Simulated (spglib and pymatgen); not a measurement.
Simulated powder pattern, Fe Kα, λ = 1.93735 Å (kinematic, ideal powder, no thermal factors, no anomalous dispersion; the 14 strongest lines at most, above 1 %, up to 2θ = 90°):

```csv
2θ (°),I/Imax (%)
32.29,3.4
36.24,14
47.19,100
48.06,8.8
51.37,4.3
56.10,4.9
59.09,6.5
60.53,14
61.65,6.3
65.19,18
72.63,5.4
79.51,4.6
84.31,8.4
87.15,3.7
```

Q: Pick the candidate that matches the pattern.
(A) Er4Ge6Rh7, Im-3m (No. 229), a = b = c = 8.3013 Å, α = β = γ = 90.00°
(B) MnPRh, P-62m (No. 189), a = b = 5.9965 Å, c = 3.6818 Å, α = β = 90.00°, γ = 120.00°
(C) Er2P7Rh12, P-3 (No. 147), a = b = 9.5146 Å, c = 3.8442 Å, α = β = 90.00°, γ = 120.00°

A: C, Er2P7Rh12, P-3 (No. 147), a = b = 9.5146 Å, c = 3.8442 Å, α = β = 90.00°, γ = 120.00°

Other candidates: Er4Ge6Rh7, DFT-relaxed, Materials Project mp-1106353; MnPRh, DFT-relaxed, Materials Project mp-1079405.

Structure: Materials Project mp-1225638, relaxed with DFT. (spglib and pymatgen; tolerance 0.01 Å.)
